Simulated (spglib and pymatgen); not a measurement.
# Mn₂SiNi₂Ge in Pmc2₁

Space group Pmc2₁ (No. 26); a = 3.609 Å, b = 6.997 Å, c = 5.923 Å, α = 90.00°, β = 90.00°, γ = 90.00°

| atom | site | symmetry | x | y | z |
|---|---|---|---|---|---|
| Mn | 2b | m.. | 0.5000 | 0.0790 | 0.9647 |
| Mn | 2a | m.. | 0.0000 | 0.4274 | 0.0282 |
| Si | 2b | m.. | 0.5000 | 0.6218 | 0.2424 |
| Ni | 2b | m.. | 0.5000 | 0.3179 | 0.3607 |
| Ni | 2a | m.. | 0.0000 | 0.1988 | 0.6480 |
| Ge | 2a | m.. | 0.0000 | 0.1219 | 0.2560 |

All Ni atoms are moved by 0.15 Å along [100], the rest is kept.

Question: What space group results, and how do the sites split?

Answer: Monoclinic, point group m (order 2, from 4), Pearson symbol mP12. Sites in one of the equivalent settings:

Space group Pc (No. 7); a = 3.6090 Å, b = 6.9971 Å, c = 5.9228 Å, α = 90.00°, β = 90.00°, γ = 90.00°

```csv
atom,site,symmetry,x,y,z
Mn,2a,1,0.5000,0.0790,0.9647
Mn,2a,1,0.0000,0.4274,0.0282
Si,2a,1,0.5000,0.6218,0.2424
Ni,2a,1,0.5416,0.3179,0.3607
Ni,2a,1,0.0416,0.1988,0.6480
Ge,2a,1,0.0000,0.1219,0.2560
```

Coordinates from mp-1221860 of the Materials Project (computed, not measured). (spglib and pymatgen; tolerance 0.01 Å.)
